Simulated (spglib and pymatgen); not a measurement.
```yaml
crystal:
  lattice:
    - [5.50902, 0.00000, 0.00000]
    - [-2.75451, 4.77095, 0.00000]
    - [0.00000, 0.00000, 4.39795]
  atoms:
    - { symbol: Mo, position: [0.33333, 0.66667, 0.25000] }
    - { symbol: Mo, position: [0.66667, 0.33333, 0.75000] }
    - { symbol: Ir, position: [0.83367, 0.66735, 0.25000] }
    - { symbol: Ir, position: [0.16633, 0.33265, 0.75000] }
    - { symbol: Ir, position: [0.16633, 0.83367, 0.75000] }
    - { symbol: Ir, position: [0.83367, 0.16633, 0.25000] }
    - { symbol: Ir, position: [0.33265, 0.16633, 0.25000] }
    - { symbol: Ir, position: [0.66735, 0.83367, 0.75000] }
```

Question: Give the reciprocal lattice vectors (with 2π) and the volume of the Brillouin zone.

Answer: rows in 1/Å:
```
1.1405  0.6585  0.0000
0.0000  1.3170  0.0000
0.0000  0.0000  1.4287
```

Zone volume 2.146 Å⁻³.

Question: Reduce the Γ-centred 5×5×5 Monkhorst–Pack mesh by symmetry and time reversal: how many points are left?

Answer: 15 of 125.

Coordinates from mp-11482 of the Materials Project (computed, not measured). By spglib and pymatgen, symprec 0.01 Å.
